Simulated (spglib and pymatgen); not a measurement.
Space group Cmc2₁ (No. 36); a = 4.485 Å, b = 20.149 Å, c = 16.073 Å, α = 90.00°, β = 90.00°, γ = 90.00°

| atom | site | symmetry | x | y | z |
|---|---|---|---|---|---|
| Pr | 4a | m.. | 0.0000 | 0.0134 | 0.7362 |
| Pr | 4a | m.. | 0.0000 | 0.0334 | 0.9991 |
| Pr | 4a | m.. | 0.0000 | 0.1645 | 0.5373 |
| Pr | 4a | m.. | 0.0000 | 0.1748 | 0.1777 |
| Mg | 4a | m.. | 0.0000 | 0.1548 | 0.8582 |
| Mg | 4a | m.. | 0.0000 | 0.6971 | 0.3548 |
| Mg | 4a | m.. | 0.0000 | 0.6601 | 0.0020 |
| Mg | 4a | m.. | 0.0000 | 0.5580 | 0.4044 |
| Mg | 4a | m.. | 0.0000 | 0.3499 | 0.2139 |
| Ge | 4a | m.. | 0.0000 | 0.1136 | 0.3539 |
| Ge | 4a | m.. | 0.0000 | 0.2260 | 0.7137 |
| Ge | 4a | m.. | 0.0000 | 0.2323 | 0.0004 |
| Ge | 4a | m.. | 0.0000 | 0.5671 | 0.1365 |
| Ge | 4a | m.. | 0.0000 | 0.4446 | 0.0858 |
| Ge | 4a | m.. | 0.0000 | 0.4279 | 0.3617 |

### Question
Decompose the zone-centre vibrations into irreducible representations and say which are IR or Raman active.

### Answer
Point group mm2, 30 atoms in the primitive cell, 90 modes. Γ = 30A1 + 15A2 + 15B1 + 30B2. Acoustic: A1 + B1 + B2. IR active: 29A1 + 14B1 + 29B2. Raman active: 29A1 + 15A2 + 14B1 + 29B2. Silent: none. (Labels as in phonopy's character tables, standard setting.)…

Structure: Materials Project mp-1193603, relaxed with DFT. (spglib and pymatgen; tolerance 0.01 Å.)
